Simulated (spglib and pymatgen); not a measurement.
## LaNi2: one structure

```
CELL_PARAMETERS angstrom
      0.00000     3.65314     3.65314
      3.65314     0.00000     3.65314
      3.65314     3.65314     0.00000
ATOMIC_POSITIONS crystal
  La 0.25000 0.25000 0.25000
  La 0.00000 0.00000 0.00000
  Ni 0.62500 0.62500 0.12500
  Ni 0.62500 0.12500 0.62500
  Ni 0.62500 0.62500 0.62500
  Ni 0.12500 0.62500 0.62500
```

Q: Give the reciprocal lattice vectors (with 2π) and the volume of the Brillouin zone.

A: rows in 1/Å:
```
-0.8600   0.8600   0.8600
 0.8600  -0.8600   0.8600
 0.8600   0.8600  -0.8600
```

Zone volume 2.544 Å⁻³.

Q: Reduce the Γ-centred 8×8×8 Monkhorst–Pack mesh by symmetry and time reversal: how many points are left?

A: 29 of 512.

Q: Which high-symmetry points and path would a band plot use?

A: One answer among several that fit: the path of Hinuma et al. (seekpath, lattice type cF2): Γ–X, X–U, K–Γ, Γ–L, L–W, W–X.

```csv
point,k1,k2,k3
Γ,0.0000,0.0000,0.0000
X,0.5000,0.0000,0.5000
U,0.6250,0.2500,0.6250
K,0.3750,0.3750,0.7500
L,0.5000,0.5000,0.5000
W,0.5000,0.2500,0.7500
```

Coordinates from mp-2708 of the Materials Project (computed, not measured). Analysis: spglib and pymatgen, 0.01 Å.
